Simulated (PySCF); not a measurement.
Gas-phase reaction: 2 BF₂OH + 3 H₂ = 2 BH₂ + 2 F₂ + 2 H₂O

Computed with PySCF and rigid-rotor harmonic-oscillator thermochemistry at 1 bar. S°(298 K) at PBE0/def2-TZVP differs from the NASA 1993 table for BH₂ (+14 J/mol/K); whether the harmonic model or the table's entry is off was not settled. † marks an energy on the PBE0/def2-TZVP geometry and frequencies; other levels use their own. MP2 and CCSD(T) freeze the core. 6-31G* has spherical d functions here. Open shells (unrestricted): BH₂ (multiplicity 2); the rest are closed-shell singlets. B3LYP is the form with VWN-RPA correlation. BF₂OH: computed as isolated molecules; such fragments, hydroxides, amides, oligomers or adducts are transient or little studied in the gas. MP2 isn't extrapolated to the basis-set limit; its ΔH°(298 K) is 2458.1 kJ in def2-SVP and 2411.4 kJ in def2-TZVPP. CCSD(T) isn't extrapolated to the basis-set limit; its ΔH°(298 K) is 2378.6 kJ in def2-SVP and 2336.1 kJ in def2-TZVPP. The harmonic model lacks anharmonicity and excited electronic states, which grow with temperature; levels with a mode under 35 cm⁻¹ are left out. Internal rotation in BF₂OH is treated as a harmonic vibration of one conformer, which makes the entropy rough.

| level | ΔE electronic, kJ | ΔH°(298 K), kJ | ΔS°(298 K), J/K | ΔG°(2000 K), kJ |
|---|---|---|---|---|
| B3LYP/def2-TZVP† | 2328 | 2327 | 233 | 1907 |
| CCSD(T)/def2-SVP† | 2380 | 2379 | 233 | 1959 |
| CCSD(T)/def2-TZVPP† | 2337 | 2336 | 233 | 1916 |
| HF/6-31G* | 2343 | 2343 | 236 | 1918 |
| M06-2X/def2-TZVP† | 2426 | 2425 | 233 | 2005 |
| MP2/def2-TZVPP† | 2413 | 2411 | 233 | 1992 |
| PBE/def2-SVP | 2358 | 2355 | 233 | 1934 |
| PBE/def2-TZVP† | 2280 | 2278 | 233 | 1858 |
| PBE0/def2-TZVP | 2330 | 2329 | 233 | 1909 |
| r2SCAN/def2-TZVP† | 2346 | 2345 | 233 | 1925 |
| ωB97M-V/def2-TZVP† | 2374 | 2372 | 233 | 1953 |
ΔH° is lowest at PBE/def2-TZVP† and highest at M06-2X/def2-TZVP†. No reference value is set beside these.
